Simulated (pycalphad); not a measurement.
All values are pycalphad results on the COST 507 light-alloy database (1999) (1 atm), not direct measurements. The data set is of 1999 and partly superseded. Phase fractions are per mole of atoms.

Task: Give the equilibrium state of Al-1.07Zn-0.76Sn (at.%) at 500 K.

Result: 
```
T = 500.00 K, P = 101325 Pa, N = 1 mol of atoms
G = -15852 J/mol, H = 5406 J/mol, S = 42.52 J/(mol K)  (SER reference)
chemical potentials (J/mol): Al -15621, Zn -28888, Sn -27301
phase             fraction      x(Al)      x(Zn)      x(Sn)
FCC_A1              0.9921     0.9894     0.0106   3.76e-05
LIQUID              0.0079     0.0183     0.0280     0.9537
```

Task: Give the equilibrium state of Al-1.07Zn-0.76Sn (at.%) at 380 K.

Result: fcc, fraction 0.992, with 1.1 Zn, <0.01 Sn at.%; bct (Sn), fraction 0.008, with 0.19 Zn, 99.66 Sn at.%.

FCC_A1 is fcc.
